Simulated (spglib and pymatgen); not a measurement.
Total pair distribution g(r) of the ideal crystal, all pairs weighted alike, broadened by a Gaussian of σ = 0.08 Å:

(r (Å), g(r)): (1.8, 0.00); (1.9, 0.05); (2.0, 0.66); (2.1, 2.41); (2.2, 2.96); (2.3, 1.25); (2.4, 1.18); (2.5, 1.76); (2.6, 1.47); (2.7, 1.38); (2.8, 0.73); (2.9, 0.32); (3.0, 0.90); (3.1, 1.47); (3.2, 0.85); (3.3, 0.19); (3.4, 0.44); (3.5, 0.94); (3.6, 0.65); (3.7, 0.67); (3.8, 0.56); (3.9, 0.32); (4.0, 0.80); (4.1, 1.43); (4.2, 1.52); (4.3, 1.17); (4.4, 1.15); (4.5, 1.13); (4.6, 1.48); (4.7, 1.19); (4.8, 0.89); (4.9, 0.73); (5.0, 1.09); (5.1, 1.42); (5.2, 1.00); (5.3, 0.91); (5.4, 0.68); (5.5, 0.92); (5.6, 1.17); (5.7, 0.75); (5.8, 0.94); (5.9, 0.87); (6.0, 0.79)

To which candidate does the pair distribution belong?
(A) Bi2O3, Pccn (No. 56), a = 5.0551 Å, b = 12.6338 Å, c = 5.5691 Å, α = β = γ = 90.00°
(B) HfO2, Pbca (No. 61), a = 5.0377 Å, b = 9.9722 Å, c = 5.2024 Å, α = β = γ = 90.00°
(C) V2O3, Ia-3 (No. 206), a = b = c = 9.5741 Å, α = β = γ = 90.00°
(D) V2O5, Pnma (No. 62), a = 9.9843 Å, b = 3.5724 Å, c = 9.9715 Å, α = β = γ = 90.00°

A, Bi2O3, Pccn (No. 56), a = 5.0551 Å, b = 12.6338 Å, c = 5.5691 Å, α = β = γ = 90.00°

Other candidates: V2O3, DFT-relaxed, Materials Project mp-21579; V2O5, DFT-relaxed, Materials Project mp-25288; HfO2, DFT-relaxed, Materials Project mp-1858.

Structure: Materials Project mp-556549, relaxed with DFT. Analysis: spglib and pymatgen, 0.01 Å.
